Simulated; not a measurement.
# 1T-PdSeTe monolayer in a perpendicular field, part 2 of 2

Aim: how the 1T-PdSeTe monolayer screens a field along its normal, and what the field does to its bands. A positive field points along +c.

Plane-wave DFT, PBE-D3(BJ), built-in PAW (set soft_1); PAW set soft_1.

So far. Step 2 (Relaxation): The lattice constant a goes from 3.880 to 3.829 Å.

### 3. Atoms held, field 0

A sawtooth potential applies the field, turning back in the middle of the vacuum. With the dipole correction the typed value is the field outside the slab. The induced dipole is small, so the SCF threshold is tight.

The cell differs from the one that the last finished run ended in (c 35.961 → 20.736 Å).

input.yaml reads:

```yaml
crystal:
  lattice:
    - [3.8293986713, 0.0, 0.0]
    - [-1.9146993356, 3.3163565305, 0.0]
    - [0.0, 0.0, 20.7359723465]
  atoms:
    - { symbol: Te, position: [0.6666666667, 0.3333333333, 0.4340283566] }
    - { symbol: Pd, position: [0.0, 0.0, 0.5035865146] }
    - { symbol: Se, position: [0.3333333333, 0.6666666667, 0.5659716434] }
kpoints:
  mp_grid: { grid: [12, 12, 1] }
  band_path:
    path: [[0, 0, 0], [0.5, 0, 0], [0.33333333, 0.33333333, 0], [0, 0, 0]]
    npoints: 16
hamiltonian:
  xc: pbe
  dispersion: d3bj
  pseudopotentials: { kind: paw, paw: { folder: soft_1 } }
scf:
  occupations: { method: fermi_dirac, width: 0.02585 }
  convergence: { dr2_threshold: 1.0e-10 }
efield:
  axis: 3
  dipole_correction: true
  ramp_position: 0.97
  ramp_width: 0.06
  amplitude: 0
output:
  dos: { projected: true, e_range: [-6, 5] }
  write_potential: true
  write_density: true
  volumetric_format: npy
  elf: true
```

Command:

```
$ dft run input.yaml --threads 2 --pin off --max-ram 3072MiB --backend cpu --events-out ev --progress --plain --runs-dir out
```

Numbers of over 12 decimals in the logs are rounded to 6 here.

The log of the run:

```text
[...]
Crystal: 3 atoms, lattice volume = 263.340 Å³
Basis set: ecut = 420 eV, 5157 PW (Γ)
Bands: 30, of which v1, the nominal top of the filled ones, is band 25 counted from 1 (24 counted from 0)
Symmetry: 6 space group operations
[...]
k-points: 19 of 144 (time reversal used)
[...]
SCF iter   1: F=—  HF=-19427.533018 eV  |F-HF|=—  |Δ(HF+E_count)|=         —  Δρ=8.17e-2  dr2=2.72e1  ethr=3.10e-3  p=-0.000 e·Å  D=-4.64e-7 V/Å  ΔV_dip=0.00 eV  dr2_dipole=3.03e-2  V_vac-E_F(+/−)=3.74/3.74 eV  ⟨swp⟩=11.4  Hψ=3129  notcnv=0
efield: sawtooth ramp at fractional position 0.9700 (set: `efield.ramp_position`, or a place that a band, a saddle search or an elastic batch's reference lends), width 0.0600; the density the first Hamiltonian is built on has a dipole p = -0.000 e·Å; the dipole correction subtracts the counter field D = -4.64e-7 V/Å, which shifts the + side's vacuum level by +0.00 eV against the − side's; the planar-averaged density in the ramp window peaks in size at 6.1e-6 e/Å³
[...]
SCF iter   2: F=—  HF=-19428.021899 eV  |F-HF|=—  |Δ(HF+E_count)|=   4.89e-1  Δρ=7.54e-2  dr2=2.17e1  ethr=3.10e-3  p=-0.058 e·Å  D=-3.99e-2 V/Å  ΔV_dip=0.83 eV  dr2_dipole=1.37e-2  V_vac-E_F(+/−)=6.28/5.45 eV  ⟨swp⟩=4.6  Hψ=1629  notcnv=0  defer=13
[...]
SCF iter  12: F=-19423.648869 eV  HF=-19423.648869 eV  |F-HF|=1.82e-11  |Δ(HF+E_count)|=  6.00e-10  Δρ=1.04e-7  dr2=3.32e-11  ethr=1.00e-12  p=-0.056 e·Å  D=-3.85e-2 V/Å  ΔV_dip=0.80 eV  dr2_dipole=1.80e-12  V_vac-E_F(+/−)=5.18/4.39 eV  ⟨swp⟩=8.6  Hψ=2021  notcnv=0
SCF 1 converged in 12 iterations: F = -19423.648869 eV  dr2 = 3.32e-11
[...]
NSCF: frozen V_eff on 49 k-points
efield: sawtooth ramp at fractional position 0.9700 (kept from the solve that this one continues, or follows in the run), width 0.0600; the density the first Hamiltonian is built on has a dipole p = -0.056 e·Å; the dipole correction subtracts the counter field D = -3.85e-2 V/Å, which shifts the + side's vacuum level by +0.80 eV against the − side's; the planar-averaged density in the ramp window peaks in size at 6.2e-6 e/Å³
WARN: The output density's exchange-correlation potential varies sharply where the density is thin. Do not read a vacuum level from v_tot or v_xc, or from such a field of the output density. On a cell that repeats whose density bears no net charge and no dipole along the vacuum's axis use v_es (v_loc + v_h of the components); under efield.dipole_correction with no amplitude use v_es + v_field, which holds any externa [...]
SCF converged after 12 iterations
Free energy (F): -19423.648869 eV
[...]
Internal energy: -19423.648847 eV  (E = F + TS)
E sigma→0 (E₀):  -19423.648858 eV
Entropy (-TS):   -0.000023 eV (-0.008 meV/atom)
Fermi energy:    -0.462285 eV
Dipole field:    D = -0.038457 V/Å  (p = -0.055967 e·Å, saw-weighted, corrected)
Work function:   Φ+ = 5.1847 eV   Φ− = 4.3873 eV
Levels:          The Fermi level and band energies are counted from a zero that moves with the ramp; work functions are not
[...]
--- Band table (eV; the first three rows and the last of 19) ---
  k-point 0: bands = [... 21 lower, -2.5965, -1.4115, -0.6306, -0.6306, 1.3708, 1.3708, 3.2075, 4.1439, ... 1 higher]
  k-point 1: bands = [... 21 lower, -2.6594, -1.3325, -0.8995, -0.6974, 0.9043, 1.2799, 3.3647, 4.2912, ... 1 higher]
  k-point 2: bands = [... 21 lower, -2.8837, -1.5279, -1.0331, -0.9290, 0.0580, 1.1177, 3.7050, 4.5641, ... 1 higher]
  k-point 18: bands = [... 21 lower, -3.8044, -3.0691, -2.5208, -2.3769, -0.2452, 0.4458, 4.8521, 5.9257, ... 1 higher]
```

Wall time 19 s (2 threads of Arm Neoverse V1, shared host); peak memory 0.58 GiB.

In the SCF lines HF is the Harris–Foulkes energy and dr2 the Hartree energy of the density residual, in eV; the loop may stop once dr2 is under the threshold and the program's other checks hold. Hψ counts applications of the Hamiltonian.

Numbers from this step:

```yaml
dipole_along_the_normal: -0.05597 e·Å
gap_along_the_path: 0.3659 eV
smallest_direct_gap_along_the_path: 0.8373 eV
step_between_the_vacuum_levels: 0.7974 eV
ionisation_energy_upper_face: 5.353 eV
electron_affinity_upper_face: 4.987 eV
ionisation_energy_lower_face: 4.556 eV
gap_the_smaller_of_path_and_mesh: 0.3659 eV
```

Running mean over a fixed 2.7 Å (it still follows the layers) of the planar mean; the ramp of the sawtooth is left out. The electron's electrostatic potential energy less the Fermi level by z:

```csv
z (Å),electron's electrostatic potential energy less the Fermi level (eV)
2.88,4.39
3.31,4.39
3.74,4.39
4.03,4.39
4.46,4.39
4.90,4.38
5.33,4.37
5.76,4.34
6.05,4.29
6.48,4.06
6.91,3.34
7.34,1.82
7.78,0.258
8.21,-1.50
8.50,-2.76
8.93,-4.69
9.36,-6.55
9.79,-7.37
10.22,-7.06
10.51,-6.66
10.94,-5.77
11.38,-4.35
11.81,-2.28
12.24,-0.0980
12.53,1.16
12.96,2.56
13.39,3.62
13.82,4.57
14.26,5.01
14.69,5.13
14.98,5.16
15.41,5.18
15.84,5.18
16.27,5.18
16.70,5.18
16.99,5.18
17.42,5.18
17.86,5.18
```

The density of states has structure finer than the step of the table below, so its rows give means over 0.25 eV, whole bins alone (the curve runs from -6 to 2.19 eV). Peaks (eV: height): -5.260: 14.6, -5.010: 19.3, -4.430: 8.35, -4.040: 11.4, -3.680: 6.68, -2.090: 7.46, 1.060: 7.01.

Table of density of states by energy, zero at the Fermi level of the run, which the smearing sets inside the gap; means over each step:

energy (eV), density of states (states/eV a cell) and a bar:
```
    -5.75        1.4 #####
    -5.50        2.4 #########
    -5.25        4.2 ################
    -5.00        7.8 ##############################
    -4.75        3.3 #############
    -4.50        4.4 #################
    -4.25        2.6 ##########
    -4.00        5.8 ######################
    -3.75        4.9 ###################
    -3.50        1.9 #######
    -3.25        1.8 #######
    -3.00        3.7 ##############
    -2.75        4.6 ##################
    -2.50        1.8 #######
    -2.25        1.9 #######
    -2.00        3.9 ###############
    -1.75        3.1 ############
    -1.50        2.8 ###########
    -1.25        2.2 ########
    -1.00        2.3 #########
    -0.75        1.9 #######
    -0.50        1.9 #######
    -0.25        0.5 ##
     0.00        0.0 
     0.25        1.4 #####
     0.50        3.5 ##############
     0.75        1.7 ######
     1.00        4.1 ################
     1.25        3.0 ############
     1.50        1.8 #######
     1.75        0.4 ##
     2.00        0.0
```

Projected DOS per atom over height of the atomic layer and energy from the Fermi level. Layers: Te Pd Se from below.

Ten even steps from '0' (0.00 states/eV) to '9' (4.28 states/eV), each cell a mean:
```
000
100
312
212
212
000
000
102
102
112
212
222
111
261
040
060
172
141
241
293
221
000
```
Columns: height of the atomic layer (Å) from 9 to 11.7 (not evenly spaced); rows upwards: energy from the Fermi level (eV) from -5.96 to 2.14.

Electronic bands along the path, in eV, zero at the Fermi level of the run, which the smearing sets inside the gap:

```csv
point,band 22,band 23,band 24,band 25,band 26,band 27,band 28,band 29
Γ,-2.13,-0.95,-0.17,-0.17,1.83,1.83,3.67,4.61
halfway,-2.70,-1.58,-0.88,-0.78,0.26,1.49,4.55,5.02
M,-3.19,-2.67,-2.06,-1.84,1.07,1.49,4.02,5.22
halfway,-3.18,-2.99,-1.99,-1.71,0.57,1.08,4.82,6.34
K,-3.34,-2.61,-2.06,-1.91,0.22,0.91,5.31,6.39
halfway,-2.84,-1.67,-1.60,-0.60,0.57,0.80,4.83,5.60
Γ,-2.13,-0.95,-0.17,-0.17,1.83,1.83,3.67,4.61
```

Electrostatic potential energy in the ca plane at fractional y = 0.000, with atoms of Pd within 0.2 Å of it. With pseudopotentials it is smooth inside the atoms' cores, unlike the true potential.

Ten even steps from '0' (-32 eV) to '9' (5 eV), each cell a mean:
```
99999999999999999999982000069999999999999999
99999999999999999999986100489999999999999999
99999999999999999998888767889999999999999999
99999999999999999987778888888899999999999999
99999999999999999987667899877899999999999999
99999999999999999987667899888899999999999999
99999999999999999988788888888999999999999999
99999999999999999999887423689999999999999999
99999999999999999999983000179999999999999999
99999999999999999999971000069999999999999999
```
Columns run along c (16.0 Å, from fractional 0.08 to 0.85 of the cell; values clipped at the 3rd and 97th percentile), rows up along a (3.8 Å). Atoms in or near the plane, at fractional coordinates: Pd at (0.50, 0.00).

ELF in the ca plane at fractional y = 0.000, with atoms of Pd within 0.2 Å of it. It is the smooth field of the valence electrons, not physical close to the nuclei.

Ten even steps from '0' (0.00) to '9' (0.70), each cell a mean:
```
00000000000000012355446421000000000000000000
00000000000001234335664332100000000000000000
00000000000124567653333465431000000000000000
00000000001357988764235789863100000000000000
00000000002479987764236899985210000000000000
00000000001468987764236899974210000000000000
00000000000246787764324677642100000000000000
00000000000012355534553343210000000000000000
00000000000000123345555321100000000000000000
00000000000000012365336521000000000000000000
```
Columns run along c (16.0 Å, from fractional 0.15 to 0.92 of the cell), rows up along a (3.8 Å). Atoms in or near the plane, at fractional coordinates: Pd at (0.50, 0.00).

Valence density in the ca plane at fractional y = 0.000, with atoms of Pd within 0.2 Å of it. It is the smooth field of the valence electrons, not physical close to the nuclei.

Values in e/Å³, 6 rows by 16 columns, each cell a mean:
```
 0  0  0  0  0  0  1  8  1  0  0  0  0  0  0  0
 0  0  0  0  0  0  0  1  0  0  0  0  0  0  0  0
 0  0  0  0  0  0  0  0  0  0  0  0  0  0  0  0
 0  0  0  0  0  0  0  0  0  0  0  0  0  0  0  0
 0  0  0  0  0  0  0  2  0  0  0  0  0  0  0  0
 0  0  0  0  0  0  1 11  2  0  0  0  0  0  0  0
```
Columns run along c (16.0 Å, from fractional 0.15 to 0.92 of the cell), rows up along a (3.8 Å). Atoms in or near the plane, at fractional coordinates: Pd at (0.50, 0.00).

The gap is 0.37 eV, with the valence edge 5.35 eV and the conduction edge 4.99 eV under the upper vacuum level. Spin-orbit coupling, left out in this run, matters for the bands of elements this heavy.

### 4. Single point, field 0.1 V/Å

input.yaml: that of step 3 with these lines changed.

```diff
@@ -24,7 +24,6 @@
   dipole_correction: true
-  ramp_position: 0.97
-  ramp_width: 0.06
-  amplitude: 0
+  ramp_position: 0.947
+  ramp_width: 0.0974
+  amplitude: 0.1
 output:
-  dos: { projected: true, e_range: [-6, 5] }
   write_potential: true
@@ -32,2 +31 @@
   volumetric_format: npy
-  elf: true
```

The log of the run:

```text
[...]
Crystal: 3 atoms, lattice volume = 263.340 Å³
Basis set: ecut = 420 eV, 5157 PW (Γ)
Bands: 30, of which v1, the nominal top of the filled ones, is band 25 counted from 1 (24 counted from 0)
Symmetry: 6 space group operations
[...]
k-points: 19 of 144 (time reversal used)
[...]
k-point 0: bands = [... 21 lower, -2.6035, -1.4070, -0.6304, -0.6304, 1.3691, 1.3691, 3.0338, 3.9666, ... 1 higher]
  k-point 1: bands = [... 21 lower, -2.6649, -1.3314, -0.8976, -0.6972, 0.9026, 1.2782, 3.1699, 4.1633, ... 1 higher]
  k-point 2: bands = [... 21 lower, -2.8867, -1.5320, -1.0295, -0.9290, 0.0568, 1.1161, 3.4885, 4.5443, ... 1 higher]
  k-point 18: bands = [... 21 lower, -3.8052, -3.0684, -2.5247, -2.3753, -0.2463, 0.4447, 4.8295, 5.8820, ... 1 higher]
[key lines of the parts left out:]
SCF converged after 12 iterations
Free energy (F): -19423.645134 eV
Fermi energy:    -0.462607 eV
Dipole field:    D = -0.012879 V/Å  (p = -0.018743 e·Å, saw-weighted, corrected)
```

The job ended after 18 s (2 threads; peak memory 0.52 GiB).

The dipole is -0.0187 e·Å, 0.0372 e·Å from its value without field, and the gap 0.365 eV.

### 5. Single point, field -0.1 V/Å

input.yaml: that of step 4 with these lines changed.

```diff
@@ -26,3 +26,3 @@
   ramp_width: 0.0974
-  amplitude: 0.1
+  amplitude: -0.1
 output:
```

The log of the run:

```text
[...]
Crystal: 3 atoms, lattice volume = 263.340 Å³
Basis set: ecut = 420 eV, 5157 PW (Γ)
Bands: 30, of which v1, the nominal top of the filled ones, is band 25 counted from 1 (24 counted from 0)
Symmetry: 6 space group operations
[...]
k-points: 19 of 144 (time reversal used)
[...]
k-point 0: bands = [... 21 lower, -2.5841, -1.4106, -0.6254, -0.6254, 1.3781, 1.3781, 3.3383, 4.0104, ... 1 higher]
  k-point 1: bands = [... 21 lower, -2.6484, -1.3284, -0.8958, -0.6921, 0.9114, 1.2872, 3.5187, 4.1094, ... 1 higher]
  k-point 2: bands = [... 21 lower, -2.8753, -1.5185, -1.0312, -0.9235, 0.0647, 1.1248, 3.8882, 4.3596, ... 1 higher]
  k-point 18: bands = [... 21 lower, -3.7981, -3.0643, -2.5115, -2.3731, -0.2385, 0.4525, 4.8785, 5.9703, ... 1 higher]
[key lines of the parts left out:]
SCF converged after 12 iterations
Free energy (F): -19423.656325 eV
Fermi energy:    -0.456487 eV
Dipole field:    D = -0.064006 V/Å  (p = -0.093149 e·Å, saw-weighted, corrected)
```

The job ended after 19 s (2 threads; peak memory 0.52 GiB; 37 s of CPU time).

The dipole is -0.0931 e·Å, -0.0372 e·Å from its value without field, and the gap 0.367 eV.

### 6. Response, atoms held

This step: plane-wave DFT, PBE-D3(BJ), built-in PAW (set soft_1); response to a field along the normal, atoms held; PAW set soft_1.

The dipoles give the slope, and the difference of two potentials shows where the field is screened.

This step gave:

* equivalent conductor thickness p/(ε₀AE): 5.301 Å
* distance between the outer atoms: 2.736 Å

The dipole of the cell by applied field:

```csv
applied field (V/Å),dipole of the cell (e·Å)
-0.1000,-0.0931
0.0000,-0.0560
0.1000,-0.0187
```

Local field over the applied field, running mean. From the potentials at -0.1 and 0.1 V/Å; running mean over 2.5 Å. Local field over applied field against z:

```csv
z (Å),local field over applied field
4.03,0.998
4.46,0.996
4.90,0.990
5.33,0.978
5.76,0.952
6.19,0.902
6.62,0.815
7.06,0.689
7.49,0.544
7.92,0.394
8.35,0.252
8.78,0.134
9.22,0.0559
9.65,0.0172
10.08,6.5e-4
10.66,0.00726
11.09,0.0350
11.52,0.0955
11.95,0.199
12.38,0.335
12.82,0.486
13.25,0.637
13.68,0.775
14.11,0.880
14.54,0.942
14.98,0.974
15.41,0.989
15.84,0.995
16.27,0.998
16.70,0.999
```

Electrons, planar mean, per unit field. Table of induced electron density by z:

```csv
z (Å),induced electron density (e/Å³ per V/Å)
4.03,8.6e-6
4.46,2.1e-5
4.90,4.8e-5
5.33,1.1e-4
5.76,2.4e-4
6.19,5.1e-4
6.62,0.00102
7.06,0.00192
7.49,0.00299
7.92,0.00310
8.35,0.00142
8.78,9.3e-4
9.22,4.6e-4
9.65,2.3e-4
10.08,1.5e-5
10.66,-2.2e-4
11.09,-2.8e-4
11.52,-5.7e-4
11.95,-0.00113
12.38,-0.00255
12.82,-0.00342
13.25,-0.00243
13.68,-0.00131
14.11,-6.3e-4
14.54,-2.8e-4
14.98,-1.2e-4
15.41,-5.2e-5
15.84,-2.1e-5
16.27,-8.5e-6
16.70,-3.3e-6
```

The smaller of the gaps on the path and on the k-mesh, counted as 0 under 0.03 eV. Gap against applied field:

```csv
applied field (V/Å),gap (eV)
-0.1000,0.367
0.0000,0.366
0.1000,0.365
```

By hand: between -0.1 and 0.1 V/Å the dipole changes by 0.07441 e·Å, a slope of 0.3720 e·Å²/V. A perfect conductor of thickness t has p = ε₀AEt, so t = 180.95 × 0.3720 / 12.700 = 5.30 Å (e/ε₀ = 180.95 V·Å, A in Å²).

The induced dipole is that of a conductor 5.30 Å thick.

### 7. Summary of results

| Property | Result |
| --- | --- |
| gap without field | 0.366 eV |
| ionisation energy, upper face | 5.35 eV |
| electron affinity, upper face | 4.99 eV |
| step between the vacuum levels | 0.797 eV |
| equivalent conductor thickness, atoms held | 5.30 Å |

What this shows: The induced dipole equals that of a perfect conductor 5.30 Å thick, while the outer atoms lie 2.74 Å apart; an out-of-plane ε follows only once a thickness t is chosen, by 1 − 1/ε = 5.30 Å / t. The two faces differ: the vacuum level above lies 0.80 eV higher than the one below. The gap stays within 0.01 eV of 0.37 eV over the fields run, up to 0.1 V/Å in size. Semilocal functionals give gaps that are too small, and excitons are not included. Spin-orbit coupling is left out, which matters for the bands of elements this heavy.

[Logs are printed without paths, hosts, clocks, repeated set-up lines and the standing remarks that a program may print on its own settings, such as how far it seeks lower states.]

[Hosts, paths, dates, database ids (printed as entryN), source tags and the programs' standing remarks are cut or masked in the printed files.]

[Maps of the electrostatic potential energy from the program leave out the sawtooth potential of an applied field or a dipole correction, so their vacuum need not be flat; planar profiles and work functions include it.]

[The density of states shown here was stored with 400 of the rows of the run's finer table, so its peaks can read low, often by over a quarter, or be missed, and its means over a window can be off by a tenth or more.]
